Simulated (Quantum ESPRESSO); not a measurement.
Field gradients of BaSnO₃ from a PBE PAW density (pw.x of a modified build of Quantum ESPRESSO, JTH datasets) with the all-electron reconstruction of Petrilli and co-workers, 22.5 Ha, k-mesh 6×6×6 through Γ:

```
CELL_PARAMETERS angstrom
      4.14347     0.00000     0.00000
      0.00000     4.14347     0.00000
      0.00000     0.00000     4.14347
ATOMIC_POSITIONS crystal
  Ba 0.50000 0.50000 0.50000
  Sn 0.00000 0.00000 0.00000
  O  0.00000 0.50000 0.00000
  O  0.50000 0.00000 0.00000
  O  0.00000 0.00000 0.50000
```
The geometry is a computed Materials Project entry, not a measured one. It is BaSnO3 in Pm-3m. Stability against distortions was not tested.

Vzz is the sum of three terms, each taken along its main axis: the smooth valence density, the ions (nucleus and frozen core) with the augmentation charges of all other spheres, and the all-electron minus smooth density in the atom's own sphere. The split hangs on the datasets.  Cores are frozen. Against all-electron runs on small test molecules, this scheme's |Vzz| missed by −2 to +6 % on O.

```tsv
site	smooth valence density	ions and other spheres	own sphere	Vzz (a.u.)
O (atoms 3, 4, 5)	-0.091	0.368	[?]	[?]
```

Problem. What belongs in the gaps?

Solution. 
- O (atoms 3, 4, 5), own sphere: 0.840
- O (atoms 3, 4, 5), Vzz (a.u.): 1.117
